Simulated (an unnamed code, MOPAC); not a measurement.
Bond stretch in SH, doublet.

Levels: UKS-PBE = unrestricted PBE/aug-cc-pVDZ in the unnamed code; MRCISD+Q = unnamed code with FIC MRCISD+Q on CASSCF(7,5)/aug-cc-pVDZ, frozen core; PM3, unrestricted, heats of formation (MOPAC); CASSCF(7,5)/aug-cc-pVDZ (unnamed code); ROHF/aug-cc-pVDZ (unnamed code).

Energies are in kJ/mol, each relative to the lowest point of its own curve near equilibrium.

```
R / Å  UKS-PBE  MRCISD+Q    PM3  CASSCF(7,5)   ROHF
-----  -------  --------  -----  -----------  -----
1.03     258.5     254.2   91.0        253.7  242.5
1.07     185.3     180.9   57.4        181.0  170.4
1.16      75.8      72.0   14.8         73.1   64.5
1.22      34.3      31.5    3.4         32.6   26.1
1.24      24.8      22.3    1.5         23.3   17.6
1.33       1.7       1.1    0.0          1.4    0.2
1.35       0.1       0.0    0.8          0.0    0.0
1.39       0.0       0.8    3.3          0.2    2.8
1.42       2.2       3.7    6.0          2.6    7.2
1.48      11.2      14.1   13.6         11.8   20.9
1.56      30.3      34.7   29.6         30.7   46.6
1.67      64.7      70.3   64.0         63.5   90.4
1.80     110.8     116.2  119.0        105.9  148.4
2.01     186.3     186.3  205.0        169.9  243.7
2.24     258.3     246.3  263.8        223.6  340.1
2.42     297.7     279.1  290.6        252.0      —
2.66     327.5     306.4  312.9        274.7      —
2.99     346.4     323.9  328.5        288.5      —
3.30     354.2     330.4  334.4        293.3      —
3.64     358.0     333.3  336.9        295.3      —
4.08     359.9     334.6  337.9        296.0      —
4.76     360.7     335.1  338.1        296.3      —
5.31     360.8     335.2  338.1        296.3      —
```

At the longest distance, 5.31 Å, UKS-PBE lies highest above its minimum (360.8 kJ/mol) and CASSCF(7,5) lowest (296.3 kJ/mol).

Dashes: no converged value, or the column stops at the first point that the program doubted or that broke a chosen test of continuity, which isn't proof of a fault.

The unrestricted determinant behind UKS-PBE is spin-contaminated at 2.24 to 5.31 Å (<S²> up to 1.8, against 0.75 for a pure doublet).
